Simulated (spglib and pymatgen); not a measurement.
Space group P4/ncc, origin choice 1 (No. 130); a = b = 11.435 Å, c = 6.631 Å, α = β = γ = 90.00°

| atom | site | symmetry | x | y | z |
|---|---|---|---|---|---|
| La | 16g | 1 | 0.2933 | 0.0930 | 0.1013 |
| La | 4b | -4.. | 0.0000 | 0.0000 | 0.0000 |
| Ir | 8f | ..2 | 0.3464 | 0.3464 | 0.2500 |
| Ir | 4c | 4.. | 0.0000 | 0.5000 | 0.1330 |

### Question
Expand the sites to the full conventional cell.

### Answer
32 atoms, in fractional coordinates:

```
atom       x       y       z
----  ------  ------  ------
La    0.0930  0.2933  0.3987
La    0.0930  0.7067  0.8987
La    0.2067  0.4070  0.8987
La    0.2067  0.5930  0.3987
La    0.2933  0.0930  0.1013
La    0.2933  0.9070  0.6013
La    0.4070  0.2067  0.6013
La    0.4070  0.7933  0.1013
La    0.5930  0.2067  0.1013
La    0.5930  0.7933  0.6013
La    0.7067  0.0930  0.6013
La    0.7067  0.9070  0.1013
La    0.7933  0.4070  0.3987
La    0.7933  0.5930  0.8987
La    0.9070  0.2933  0.8987
La    0.9070  0.7067  0.3987
La    0.0000  0.0000  0.0000
La    0.0000  0.0000  0.5000
La    0.5000  0.5000  0.0000
La    0.5000  0.5000  0.5000
Ir    0.1536  0.1536  0.7500
Ir    0.1536  0.8464  0.2500
Ir    0.3464  0.3464  0.2500
Ir    0.3464  0.6536  0.7500
Ir    0.6536  0.3464  0.7500
Ir    0.6536  0.6536  0.2500
Ir    0.8464  0.1536  0.2500
Ir    0.8464  0.8464  0.7500
Ir    0.0000  0.5000  0.1330
Ir    0.0000  0.5000  0.6330
Ir    0.5000  0.0000  0.3670
Ir    0.5000  0.0000  0.8670
```

Coordinates from mp-1199235 of the Materials Project (computed, not measured). Analysis: spglib and pymatgen, 0.01 Å.
